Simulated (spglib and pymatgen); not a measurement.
## Nd3SiAgS7: one structure

Nd₃SiAgS₇: hexagonal, a = 10.3216 Å, b = 10.3216 Å, c = 5.7584 Å, α = 90.00°, β = 90.00°, γ = 120.00°.

Problem. Give the spacings of the planes (001) and (233) and the angle between them.

Solution. d(001) = 5.758 Å, d(233) = 1.401 Å, angle between normals 43.1°; both lie in the zone [-3 2 0].

Problem. Compute d for (2 -2 3) and (3 -2 0) and their interplanar angle.

Solution. d(2 -2 3) = 1.764 Å, d(3 -2 0) = 3.379 Å, angle between normals 68.1°; both lie in the zone [692].

Problem. Compute d for (1 2 -1) and (-1 0 3) and their interplanar angle.

Solution. d(1 2 -1) = 2.914 Å, d(-1 0 3) = 1.877 Å, angle between normals 129.2°; both lie in the zone [3 -1 1].

The structure is the DFT-relaxed one (GGA, GGA+U or r2SCAN) of Materials Project entry mp-864666. By spglib and pymatgen, symprec 0.01 Å.
